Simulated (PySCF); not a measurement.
Gas-phase reaction: Ga(CH3)3 + NH3 → Ga(CH3)3.NH3

Method: PySCF energies plus ideal-gas RRHO corrections (1 bar). † marks an energy on the PBE0/def2-TZVP geometry and frequencies. MP2 and CCSD(T) freeze the core. All species are closed-shell singlets. Ga: all electrons, no relativistic terms. Adducts (Ga(CH3)3.NH3) have no counterpoise correction, and HF, PBE, BLYP, B3LYP and PBE0 lack dispersion. MP2 isn't extrapolated to the basis-set limit. CCSD(T) isn't extrapolated to the basis-set limit.

MP2/def2-TZVPP† gives ΔH°(298 K) = -75 kJ.

Task: What do HF/def2-TZVP†, CCSD(T)/def2-SVP†, MP2/def2-SVP† give?

Result: HF/def2-TZVP†: -49 kJ; CCSD(T)/def2-SVP†: -88 kJ; MP2/def2-SVP†: -89 kJ. For scale, ΔH°(298 K) is -75 kJ at this level, -69 kJ at ωB97M-V/def2-TZVP†, and runs from -89 to -40 kJ over the 17 levels computed.
